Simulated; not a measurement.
# Decaying states in the gap of LaSeI

A new crystal, LaSeI: structure, gap and complex bands. It is built by putting Se for O, I for F in the LaOF structure of space group R-3m, with the volume rescaled by atomic radii. The parent structure comes from the Materials Project.

Calculated with an electronic-structure code; r2SCAN DFT, plane waves, PAW files, in the first sound run; inputs show where later runs differ.

This is a report of a sequence of runs, with most program output left out.

The structure was built from a prototype and need not be the compound's stable phase.

## 1. Starting point

The structure is trigonal, space group R-3m (No. 166). The conventional cell has a = 4.759 Å, b = 4.759 Å, c = 23.754 Å, α = 90.00°, β = 90.00°, γ = 120.00°. La has 4 Se at 2.83 to 2.85 Å and 4 I at 3.03 to 3.06 Å nearest. Nearest to Se lie 4 La at 2.83 to 2.85 Å. I has 4 La at 3.03 to 3.06 Å and 3 I at 3.27 Å nearest. It derives from LaOF. Se for O, I for F in the LaOF structure of space group R-3m. Farther neighbours and most contacts between anions are not listed.

## 2. Cell and atoms at rest

The substituted atoms don't fit the parent's cell, so cell and atoms relax together. A small smearing keeps the run stable in case the gap closes on the way.

Input file input.yaml:

```yaml
crystal:
  lattice:
    - [2.3793251348, 1.3737040071, 7.9178923537]
    - [-2.3793251348, 1.3737040071, 7.9178923537]
    - [0.0, -2.7474080142, 7.9178923537]
  atoms:
    - { symbol: La, position: [0.74190204, 0.74190204, 0.74190204] }
    - { symbol: La, position: [0.25809796, 0.25809796, 0.25809796] }
    - { symbol: Se, position: [0.62270183, 0.62270183, 0.62270183] }
    - { symbol: Se, position: [0.37729817, 0.37729817, 0.37729817] }
    - { symbol: I, position: [0.87065869, 0.87065869, 0.87065869] }
    - { symbol: I, position: [0.12934131, 0.12934131, 0.12934131] }
kpoints:
  mp_grid: { grid: [6, 6, 6] }
scf:
  occupations: { method: gaussian, width: 0.03 }
hamiltonian:
  xc: r2scan
output:
  forces: true
  stress: true
relax:
  f_tol: 0.02
  max_steps: 60
  cell: {}
```

Launch:

```bash
dft run input.yaml --threads 2 --pin off --max-ram 4096MiB --backend cpu --events-out ev --progress --plain --runs-dir out
```

Run time: 4.5 min. Hardware: 2 threads of Arm Neoverse V2, shared host; peak memory 1.3 GiB; 8.9 min of CPU time.

Relaxation path:

```tsv
step	energy less that of the first step (eV)	largest force component (eV/Å)	pressure (GPa)	volume (Å³)
1	0.0000	1.5149	25.39	155.28
2	-2.6278	0.6039	10.46	178.03
3	-3.5034	0.3089	3.01	198.29
4	-3.6752	0.2509	0.59	208.90
5	-3.8102	0.1615	0.16	214.47
6	-3.9249	0.0835	0.34	217.60
7	-4.0120	0.1216	0.23	220.75
8	-4.0528	0.0721	0.01	223.57
9	-4.0542	0.0078	-0.01	223.99
10*	-4.1232	0.0085	0.41	223.99
11	-4.1629	0.0300	0.17	229.90
12	-4.1749	0.0175	-0.02	235.95
13	-4.1756	0.0146	0.02	235.31
14*	-4.1772	0.0146	0.02	235.31
```

Relaxation steps marked * repeat the geometry before them on a plane-wave basis chosen anew for their cell, so energy and pressure can jump there.

The run keeps the 12 symmetry operations that it works with, so distortions that break them were not tested.

```tsv
cell as run	before	after	change
a (Å)	8.381	11.656	+39.1 %
b (Å)	8.381	11.656	+39.1 %
c (Å)	8.381	11.656	+39.1 %
α (°)	32.99	24.28	-26.4 %
β (°)	32.99	24.28	-26.4 %
γ (°)	32.99	24.28	-26.4 %
volume (Å³/atom)	25.88	39.22	+51.5 %
```

The atoms that moved most (Å, as changes of fractional coordinates times the final cell):

```tsv
atom	dx	dy	dz	length
La2	0.000	0.000	0.622	0.622
La1	0.000	0.000	-0.622	0.622
I5	0.000	0.000	0.519	0.519
I6	0.000	0.000	-0.519	0.519
Se4	0.000	0.000	-0.392	0.392
Se3	0.000	0.000	0.392	0.392
```

This step gave:

- free energy: -38554.1943 eV
- Fermi energy: 6.831 eV
- pressure: 0.01986 GPa

The largest force component on a free atom ends at 0.015 eV/Å.

## 3. Band edges

The energy window and the wavevectors of the next steps follow from the band edges, so these are searched first, off the mesh as well.

Input file input.yaml:

```yaml
crystal:
  lattice:
    - [2.4510781596, 1.4151306353, 11.3067017303]
    - [-2.4510781596, 1.4151306353, 11.3067017303]
    - [0.0, -2.8302612706, 11.3067017303]
  atoms:
    - { symbol: La, position: [0.7235700587, 0.7235700587, 0.7235700587] }
    - { symbol: La, position: [0.2764299413, 0.2764299413, 0.2764299413] }
    - { symbol: Se, position: [0.6342727367, 0.6342727367, 0.6342727367] }
    - { symbol: Se, position: [0.3657272633, 0.3657272633, 0.3657272633] }
    - { symbol: I, position: [0.8859460298, 0.8859460298, 0.8859460298] }
    - { symbol: I, position: [0.1140539702, 0.1140539702, 0.1140539702] }
kpoints:
  mp_grid: { grid: [6, 6, 6] }
  band_path: { path: [VBM, CBM], npoints: 30 }
scf:
  occupations: { method: fixed }
hamiltonian:
  xc: r2scan
output:
  eigenvalues: true
  write_potential: true
  write_density: true
  volumetric_format: npy
  elf: true
```

The job ended after 1.7 min (2 threads; peak memory 1.2 GiB; 3.4 min of CPU time).

Numbers from this step:

| Quantity | Value |
| --- | --- |
| Fermi energy | 5.451 eV |
| gap on the k-mesh | 2.762 eV |
| gap on path | 2.762 eV, by band count; negative where bands overlap |
| direct gap on path | 3.046 eV |
| edge places on path | 0, 0.8493 1/A along the path |

The electronic bands at the labelled points (eV, zero at the Fermi level (highest filled level under fixed occupations); v1 is the highest filled band, c1 the lowest empty one):

```tsv
point	v4	v3	v2	v1	c1	c2	c3	c4
VBM	-0.96	-0.69	-0.69	0.00	3.10	3.10	3.10	3.30
halfway	-1.06	-0.69	-0.59	-0.26	3.06	3.16	3.24	3.26
CBM	-1.14	-0.82	-0.77	-0.28	2.76	3.22	3.23	3.26
```

ELF in the ac plane of the cell as run, not the conventional one, at fractional y = 0.114, with atoms of I within 0.2 Å of it. It is the smooth field of the valence electrons, not physical close to the nuclei.

Values, 13 rows by 16 columns, each cell a mean:
```
0.02 0.19 0.56 0.63 0.62 0.73 0.41 0.11 0.59 0.78 0.70 0.40 0.10 0.05 0.03 0.01
0.02 0.06 0.11 0.36 0.65 0.74 0.75 0.32 0.13 0.63 0.74 0.71 0.57 0.18 0.06 0.03
0.02 0.05 0.22 0.24 0.18 0.42 0.67 0.62 0.18 0.14 0.63 0.72 0.67 0.63 0.25 0.05
0.03 0.02 0.09 0.41 0.50 0.24 0.15 0.30 0.24 0.04 0.12 0.58 0.72 0.69 0.68 0.27
0.21 0.07 0.05 0.13 0.50 0.67 0.42 0.11 0.05 0.03 0.01 0.07 0.44 0.73 0.75 0.69
0.59 0.20 0.40 0.25 0.14 0.52 0.73 0.57 0.19 0.03 0.04 0.08 0.06 0.23 0.62 0.77
0.63 0.37 0.36 0.76 0.55 0.19 0.47 0.74 0.65 0.26 0.05 0.25 0.47 0.28 0.10 0.36
0.12 0.29 0.15 0.47 0.81 0.70 0.27 0.38 0.70 0.68 0.30 0.12 0.56 0.74 0.60 0.22
0.48 0.10 0.05 0.06 0.44 0.79 0.76 0.34 0.26 0.61 0.66 0.30 0.22 0.70 0.73 0.73
0.64 0.66 0.23 0.01 0.03 0.32 0.74 0.80 0.34 0.14 0.44 0.55 0.23 0.31 0.69 0.59
0.37 0.43 0.70 0.37 0.03 0.04 0.17 0.52 0.65 0.22 0.06 0.23 0.34 0.13 0.37 0.65
0.63 0.36 0.36 0.69 0.45 0.05 0.21 0.30 0.27 0.22 0.05 0.02 0.07 0.11 0.06 0.38
0.32 0.64 0.43 0.40 0.70 0.45 0.08 0.46 0.65 0.45 0.17 0.03 0.02 0.02 0.02 0.04
```
Columns run along a (11.7 Å), rows up along c (11.7 Å). Atoms in or near the plane, at fractional coordinates: I at (0.11, 0.11).

Electrostatic potential energy in the ac plane of the cell as run, not the conventional one, at fractional y = 0.114, with atoms of I within 0.2 Å of it. With pseudopotentials it is smooth inside the atoms' cores, unlike the true potential.

Ten even steps from '0' (-14 eV) to '9' (12 eV), each cell a mean:
```
999985211037999999887888899999999
999999752015899999987678899999999
999999987545789999997645789999999
999999999887789999999753368999999
999999999988889999999975224789999
999999999998889999999998522368999
888999999988888999999999864236888
888889999988888899999999997544688
877778899988888888999999999876678
887666788998777888889999999998778
887654457888876777888999999999988
988763113578887667788899999999999
999875200036888766778889999999999
999987520001478876678888999899999
999998752000036888777888888878899
999999986300002688888888888875568
689999998740000157899888899874113
136999999875200015789999999987200
442489999998641002578999999998621
398426999999876422467899999999862
239962589999998765456789999999997
832898248999999887666788999999999
985259823799999998877788899999999
999732551379999998888888899999999
```
Columns run along a (11.7 Å; values clipped at the 3rd and 97th percentile), rows up along c (11.7 Å). Atoms in or near the plane, at fractional coordinates: I at (0.11, 0.11).

Valence density in the ac plane of the cell as run, not the conventional one, at fractional y = 0.114, with atoms of I within 0.2 Å of it. It is the smooth field of the valence electrons, not physical close to the nuclei.

Ten steps, logarithmic in the rise over the least value, from '0' (0 e/Å³) to '9' (17 e/Å³), each cell a mean:
```
000012455432000001122110000000000
000001223332100000112221100000000
000000012232210000012232210000000
000000000112211000001223321100000
000000000001111000000122333210000
000000000000000000000001233321000
000000000110000000000000123332110
000000000111100000000000011233211
100000000111111000000000000122221
111111000011222110000000000001222
111112210001222221000000000000111
111112332100122222100000000000000
000011344321111222211000000000000
000000134443211122221100001110000
000000013444421111222110001121100
000000001244443101112111001122221
210000000023444310011111000123333
432100000001344431000011000012345
775310000000123433100000000001235
699742100000001233210000000000123
379985210000000112211000000000012
136999631000000011111000000000000
012589863100000011111000000000000
001236775320000001111100000000000
```
Columns run along a (11.7 Å), rows up along c (11.7 Å). Atoms in or near the plane, at fractional coordinates: I at (0.11, 0.11).

The searched edges give 2.76 eV, as on the mesh.

## 4. Decaying states in the gap, plane (001)

This step: r2SCAN DFT, plane waves, PAW files; complex bands by layer matching along the plane's normal.

The same crystal is laid in a cell whose first two vectors span the (001) plane (indices of the standard conventional cell, whose axes can be ordered otherwise than in the bulk input). At fixed energy and wavevector in the plane the solver finds all kz, real and complex. A few wavevectors are listed, (0, 0), (-0.3281, 0.3333) and (0.5, 0) in units of the plane's reciprocal vectors; the slowest state needn't be among them.

Input file input.yaml:

```yaml
crystal:
  lattice:
    - [4.902156319, 0.0, 0.0]
    - [2.45107816, 4.245391906, 0.0]
    - [2.45107816, 1.415130635, 11.30670173]
  atoms:
    - { symbol: La, position: [0.2764299413, 0.2764299413, 0.1707101761] }
    - { symbol: La, position: [0.7235700587, 0.7235700587, 0.8292898239] }
    - { symbol: Se, position: [0.3657272633, 0.3657272633, 0.9028182101] }
    - { symbol: Se, position: [0.6342727367, 0.6342727367, 0.0971817899] }
    - { symbol: I, position: [0.1140539702, 0.1140539702, 0.6578380894] }
    - { symbol: I, position: [0.8859460298, 0.8859460298, 0.3421619106] }
kpoints:
  mp_grid: { grid: [6, 6, 6] }
scf:
  occupations: { method: fixed }
hamiltonian:
  xc: r2scan
output:
  eigenvalues: true
  transmission:
    leads: [[0, 0]]
    kpoints: [[0.0, 0.0], [-0.3281, 0.3333], [0.5, 0.0]]
    e_range: [-1.0, 3.76]
    de: 0.08
```

Wall time 98 s (2 threads); peak memory 1.4 GiB; 3.3 min of CPU time.

Numbers from this step:

```yaml
level_to_which_the_leads_are_filled: 1.381 eV from the Fermi level
decay_constant_at_the_filling_level_zone_centre: 0.3357 Å⁻¹
decay_constant_at_the_filling_level_slowest_listed_point: 0.3357 Å⁻¹
```

K parallel (0, 0); values up to 1.5 1/Å, a degenerate pair printed once or twice; energies at which all values exceed this have no row. Im kz of the slowest decaying states against energy, zero at the highest filled level on the SCF mesh:

```tsv
energy (eV)	decay 1 (Å⁻¹)	decay 2 (Å⁻¹)	decay 3 (Å⁻¹)	decay 4 (Å⁻¹)
-1.00	0.135	0.623	0.867	1.07
-0.84	0.0506	0.0849	0.618	0.848
-0.60	0.115	0.215	0.610	0.819
-0.44	0.106	0.335	0.605	0.800
-0.28	0.0559	0.407	0.601	0.782
-0.04	0.479	0.594	0.755	0.963
0.12	0.133	0.515	0.589	0.737
0.36	0.215	0.556	0.583	0.708
0.52	0.248	0.578	0.580	0.687
0.68	0.273	0.574	0.607	0.659
0.92	0.302	0.569	0.629	0.840
1.08	0.316	0.565	0.624	0.816
1.24	0.327	0.563	0.618	0.791
1.48	0.339	0.561	0.606	0.748
1.64	0.345	0.563	0.596	0.715
1.80	0.348	0.572	0.585	0.674
2.04	0.349	0.565	0.597	-
2.20	0.347	0.549	0.578	-
2.36	0.342	0.530	0.558	-
2.60	0.330	0.495	0.524	1.50
2.76	0.315	0.464	0.496	1.46
3.00	0.262	0.307	0.437	0.461
3.16	0.195	0.252	0.382	0.447
3.32	0.219	0.291	0.292	0.524
3.56	0.148	0.260	0.404	0.543
3.72	0.219	0.274	0.299	0.530
```

K parallel (-0.3281, 0.3333); values up to 1.5 1/Å, a degenerate pair printed once or twice; energies at which all values exceed this have no row. Im kz of the slowest decaying states against energy, zero at the highest filled level on the SCF mesh:

```tsv
energy (eV)	decay 1 (Å⁻¹)	decay 2 (Å⁻¹)	decay 3 (Å⁻¹)	decay 4 (Å⁻¹)
-1.00	0.145	0.152	0.159	0.935
-0.76	0.107	0.148	0.184	0.870
-0.52	0.351	0.354	0.359	0.777
-0.28	0.260	0.274	0.467	0.736
-0.04	0.425	0.430	0.436	0.792
0.20	0.453	0.454	0.456	0.800
0.44	0.472	0.473	0.474	0.796
0.68	0.487	0.487	0.487	0.786
0.92	0.497	0.497	0.497	0.773
1.16	0.503	0.503	0.504	0.757
1.40	0.506	0.506	0.507	0.739
1.56	0.506	0.506	0.507	0.726
1.80	0.501	0.502	0.503	0.705
2.04	0.492	0.493	0.495	0.683
2.28	0.474	0.476	0.479	0.659
2.52	0.441	0.444	0.449	0.635
2.76	0.189	0.296	0.358	0.612
3.00	0.368	0.378	0.390	0.594
3.24	0.152	0.207	0.310	0.454
3.48	0.0346	0.0423	0.0458	0.715
3.72	0.360	0.402	0.417	0.561
```

K parallel (0.5, 0); values up to 1.5 1/Å, a degenerate pair printed once or twice; energies at which all values exceed this have no row. The Im kz of the slowest decaying states by energy, zero at the highest filled level on the SCF mesh:

```tsv
energy (eV)	decay 1 (Å⁻¹)	decay 2 (Å⁻¹)	decay 3 (Å⁻¹)	decay 4 (Å⁻¹)
-1.00	0.124	0.448	0.636	1.21
-0.84	0.131	0.504	0.631	1.18
-0.60	0.116	0.555	0.622	1.05
-0.44	0.0751	0.122	0.602	0.615
-0.28	0.145	0.606	0.628	1.11
-0.04	0.257	0.591	0.662	1.11
0.12	0.298	0.580	0.682	1.10
0.36	0.345	0.560	0.707	1.09
0.52	0.370	0.544	0.722	1.08
0.68	0.392	0.527	0.736	1.06
0.92	0.420	0.498	0.754	1.04
1.08	0.435	0.481	0.766	1.02
1.24	0.446	0.467	0.778	1.00
1.48	0.452	0.455	0.797	0.972
1.64	0.443	0.458	0.812	0.949
1.80	0.434	0.459	0.833	0.924
2.04	0.416	0.458	0.877	0.896
2.20	0.401	0.455	0.836	0.864
2.36	0.381	0.451	0.787	0.818
2.60	0.336	0.437	0.704	0.766
2.76	0.283	0.419	0.643	0.743
3.00	0.164	0.361	0.521	0.747
3.16	0.238	0.275	0.320	0.839
3.32	0.201	0.243	0.261	0.263
3.56	0.224	0.503	0.509	0.552
3.72	0.230	0.423	0.504	0.516
```

At +1.40 eV, the grid energy nearest the filling level (the middle of the gap on the SCF mesh), the slowest state at the listed wavevectors decays with κ = 0.336 Å⁻¹, its amplitude falling by e over 3.0 Å. Through 1 nm of this crystal that state's transmission falls by exp(−2 × 0.336 Å⁻¹ × 10 Å) = 0.0012.

## 5. Decay over the two-dimensional zone

The listed points could miss the slowest state, so one energy near mid-gap is solved on a mesh of 12×12.

input.yaml, as its differences from that of step 4:

```diff
@@ -20,6 +20,2 @@
   eigenvalues: true
-  transmission:
-    leads: [[0, 0]]
-    kpoints: [[0.0, 0.0], [-0.3281, 0.3333], [0.5, 0.0]]
-    e_range: [-1.0, 3.76]
-    de: 0.08
+  transmission: { leads: [[0, 0]], kmesh: [12, 12], e_range: [1.38, 1.39], de: 0.05 }
```

Wall time 83 s (2 threads); peak memory 1.5 GiB; 2.7 min of CPU time.

This step gave:

* least decay constant on the mesh: 0.3348 Å⁻¹

Slowest decay constant (1/Å; 0 where a channel is open) over k1 and k2. At 1.3800 eV from the Fermi level.

Ten even steps from '0' (0.335) to '9' (0.506):
```
778877446644
789874346434
788764255246
777665373566
774457337544
643233033234
744573375447
766537356677
764255246788
743464347898
744664477887
677777677777
```
Columns: k1 (b1) from -0.5 to 0.417; rows upwards: k2 (b2) from -0.5 to 0.417.

The least value on the mesh is 0.335 Å⁻¹ at +1.38 eV. At that energy the listed points give about 0.335 Å⁻¹ by interpolation, so the mesh holds no clearly slower state.

## 6. Decaying states in the gap, plane (101)

The same for the (101) plane, at (0, 0) and (-0.3281, -0.2396), to see how the decay depends on direction.

Input file input.yaml:

```yaml
crystal:
  lattice:
    - [4.902156319, 0.0, 0.0]
    - [2.45107816, 11.394915477, 0.0]
    - [2.45107816, -0.527233761, 4.212526201]
  atoms:
    - { symbol: La, position: [0.5528598826, 0.1707101761, 0.7235700587] }
    - { symbol: La, position: [0.4471401174, 0.8292898239, 0.2764299413] }
    - { symbol: Se, position: [0.7314545266, 0.9028182101, 0.6342727367] }
    - { symbol: Se, position: [0.2685454734, 0.0971817899, 0.3657272633] }
    - { symbol: I, position: [0.2281079404, 0.6578380894, 0.8859460298] }
    - { symbol: I, position: [0.7718920596, 0.3421619106, 0.1140539702] }
kpoints:
  mp_grid: { grid: [6, 6, 6] }
scf:
  occupations: { method: fixed }
hamiltonian:
  xc: r2scan
output:
  eigenvalues: true
  transmission:
    leads: [[0, 0]]
    kpoints: [[0.0, 0.0], [-0.3281, -0.2396]]
    e_range: [-1.0, 3.76]
    de: 0.1
```

It took 7.9 min on 2 threads; peak memory 2.9 GiB.

Numbers from this step:

```
decay constant at the filling level, zone centre          : 0.2971 Å⁻¹
decay constant at the filling level, slowest listed point : 0.2971 Å⁻¹
```

K parallel (0, 0); values up to 1.5 1/Å, a degenerate pair printed once or twice; energies at which all values exceed this have no row. Im kz of the slowest decaying states against energy, zero at the highest filled level on the SCF mesh:

```tsv
energy (eV)	decay 1 (Å⁻¹)	decay 2 (Å⁻¹)	decay 3 (Å⁻¹)	decay 4 (Å⁻¹)
-1.00	0.148	0.159	0.355	0.375
-0.80	0.122	0.188	0.199	0.218
-0.60	0.104	0.251	0.258	0.292
-0.40	0.145	0.181	0.241	0.259
-0.20	0.217	0.241	0.307	0.438
-0.10	0.242	0.245	0.328	0.458
0.00	0.0047	0.247	0.263	0.345
0.10	0.194	0.269	0.280	0.359
0.30	0.242	0.309	0.323	0.382
0.50	0.263	0.332	0.358	0.398
0.70	0.277	0.350	0.380	0.410
0.90	0.286	0.365	0.394	0.419
1.10	0.293	0.377	0.402	0.425
1.30	0.296	0.386	0.406	0.427
1.40	0.297	0.389	0.406	0.417
1.60	0.297	0.394	0.398	0.405
1.80	0.294	0.378	0.397	0.401
2.00	0.289	0.355	0.395	0.398
2.20	0.281	0.330	0.385	0.396
2.40	0.268	0.300	0.374	0.393
2.60	0.249	0.261	0.359	0.381
2.80	0.200	0.218	0.326	0.338
2.90	0.142	0.192	0.287	0.301
3.10	0.0309	0.175	0.296	0.312
3.30	0.0373	0.0535	0.0591	0.0668
3.50	0.0459	0.150	0.158	0.219
3.70	0.143	0.199	0.273	0.358
```

K parallel (-0.3281, -0.2396); values up to 1.5 1/Å, a degenerate pair printed once or twice; energies at which all values exceed this have no row. The Im kz of the slowest decaying states by energy, zero at the highest filled level on the SCF mesh:

```tsv
energy (eV)	decay 1 (Å⁻¹)	decay 2 (Å⁻¹)	decay 3 (Å⁻¹)	decay 4 (Å⁻¹)
-1.00	0.0789	0.104	0.280	0.283
-0.80	0.0396	0.0884	0.133	0.187
-0.50	0.141	0.180	0.196	0.199
-0.30	0.130	0.196	0.308	0.320
-0.10	0.192	0.256	0.268	0.299
0.00	0.230	0.301	0.311	0.328
0.20	0.280	0.346	0.370	0.389
0.40	0.315	0.378	0.400	0.402
0.60	0.340	0.401	0.411	0.421
0.90	0.368	0.416	0.423	0.442
1.10	0.382	0.416	0.432	0.444
1.40	0.395	0.410	0.436	0.440
1.60	0.401	0.403	0.428	0.442
1.80	0.392	0.402	0.417	0.436
2.10	0.369	0.395	0.398	0.417
2.30	0.347	0.377	0.389	0.400
2.50	0.307	0.361	0.374	0.377
2.80	0.315	0.326	0.331	0.377
3.00	0.181	0.213	0.268	0.339
3.20	0.107	0.131	0.147	0.156
3.50	0.100	0.152	0.173	0.175
3.70	0.199	0.205	0.211	0.244
```

At the listed wavevectors the last open channel is at -0.10 eV and the next at +2.80 eV on the grid. At +1.40 eV, the grid energy nearest the filling level (the middle of the gap on the SCF mesh), the slowest state at the listed wavevectors decays with κ = 0.297 Å⁻¹, its amplitude falling by e over 3.4 Å; the first such run, plane (001), gave 0.336 Å⁻¹.

(Continued in part 2 of 2.)

[Logs are printed without paths, hosts, clocks, repeated set-up lines and the standing remarks that a program may print on its own settings, such as how far it seeks lower states.]

[Hosts, paths, dates, database ids (printed as entryN), source tags and the programs' standing remarks are cut or masked in the printed files.]

[New means built here by substitution; the compound itself may be known and measured.]
